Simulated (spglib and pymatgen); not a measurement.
# MgHg4Te5 in I-4m2

```cif
data_Hg8Mg2Te10
_chemical_formula_sum 'Mg2 Hg8 Te10'
_space_group_name_H-M_alt 'I-4m2'
_space_group_IT_number 119
_space_group_name_Hall 'I -4 -2'
_cell_length_a 4.70088
_cell_length_b 4.70088
_cell_length_c 32.99222
_cell_angle_alpha 90.000
_cell_angle_beta 90.000
_cell_angle_gamma 90.000
loop_
_atom_site_label
_atom_site_type_symbol
_atom_site_symmetry_multiplicity
_atom_site_Wyckoff_symbol
_atom_site_fract_x
_atom_site_fract_y
_atom_site_fract_z
_atom_site_occupancy
Mg1 Mg 2 b 0.00000 0.00000 0.50000 1
Hg1 Hg 4 e 0.00000 0.00000 0.09884 1
Hg2 Hg 4 e 0.00000 0.00000 0.30024 1
Te1 Te 2 d 0.50000 0.00000 0.25000 1
Te2 Te 4 f 0.00000 0.50000 0.14931 1
Te3 Te 4 f 0.50000 0.00000 0.04774 1
```

Problem. How many optical modes are there at Γ, of which symmetry, and which show in IR and Raman spectra?

Solution. Point group -42m, 10 atoms in the primitive cell, 30 modes. Γ = 4A1 + 6B2 + 10E. Acoustic: B2 + E. IR active: 5B2 + 9E. Raman active: 4A1 + 5B2 + 9E. Silent: none. (Labels as in phonopy's character tables, standard setting.)

The structure is the DFT-relaxed one (GGA, GGA+U or r2SCAN) of Materials Project entry mp-1221973. Worked out with spglib and pymatgen to 0.01 Å.
